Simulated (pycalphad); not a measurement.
CALPHAD calculation (pycalphad, COST 507 light-alloy database (1999)), 1 atm. These are 1990s assessments: newer ones move some temperatures and phases. Amounts are mole fractions of atoms.

Q: Give the equilibrium state of Al-8.4Ce (at.%) at 800 K.

A: 
```
T = 800.00 K, P = 101325 Pa, N = 1 mol of atoms
G = -45886 J/mol, H = -1808 J/mol, S = 55.10 J/(mol K)  (SER reference)
chemical potentials (J/mol): Al -30173, Ce -217227
phase             fraction      x(Al)      x(Ce)
FCC_A1              0.6080     1.0000      1e-14
AL11_CEND3L         0.3920     0.7857     0.2143
```

Q: Give the equilibrium state of Al-8.4Ce (at.%) at 1200 K.

A: 
```
T = 1200.00 K, P = 101325 Pa, N = 1 mol of atoms
G = -73551 J/mol, H = 21490 J/mol, S = 79.20 J/(mol K)  (SER reference)
chemical potentials (J/mol): Al -59566, Ce -226059
phase             fraction      x(Al)      x(Ce)
LIQUID              0.9027     0.9300     0.0700
AL11_CEND3L         0.0973     0.7857     0.2143
```

Database names, with the compositions (at.%) that they take in these runs: AL11_CEND3L: Al 79 Ce 21. FCC_A1 is fcc.
